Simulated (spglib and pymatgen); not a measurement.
**Dy$_{4}$Ga$_{12}$Ni structure problem**

This cell was written in a non-standard basis with a shifted origin.

```xyz
17
Lattice="-4.2485 4.2485 -4.2485 -8.4969 8.4969 0.0000 4.2485 4.2485 4.2485" Properties=species:S:1:pos:R:3 pbc="T T T"
Dy    -9.1801    10.8610    -2.6320
Dy    -0.6832     6.6125     1.6165
Dy    -4.9316    10.8610     1.6165
Dy    -4.9316     6.6125    -2.6320
Ga    -2.8074    10.5423     3.7407
Ga    -7.0558    11.1797    -0.5078
Ga    -2.8074     6.6125    -0.5078
Ga    -2.8074     8.7368     1.6165
Ga    -0.6832     8.7368     3.7407
Ga     1.4411     4.4883     1.6165
Ga     1.4411     6.6125     3.7407
Ga    -4.6129     8.7368    -0.5078
Ga     3.2466     4.4883     3.7407
Ga    -0.6832     4.4883    -0.5078
Ga    -2.8074     4.4883    -2.3133
Ga    -7.0558     8.7368    -2.9507
Ni    -7.0558     8.7368    -0.5078
```

Problem. Find the space group, the conventional cell and the occupied Wyckoff positions.

Solution. Cubic, point group m-3m, Pearson symbol cI34; the primitive cell holds 17 atoms. Sites, in one of the equivalent choices of origin:

Space group Im-3m (No. 229); a = b = c = 8.4969 Å, α = β = γ = 90.00°

```tsv
atom	site	symmetry	x	y	z
Dy	8c	.-3m	0.2500	0.2500	0.2500
Ga	12d	-4m.2	0.0000	0.2500	0.5000
Ga	12e	4m.m	0.0000	0.0000	0.2875
Ni	2a	m-3m	0.0000	0.0000	0.0000
```

Structure: Materials Project mp-1189966, relaxed with DFT. Analysis: spglib and pymatgen, 0.01 Å.
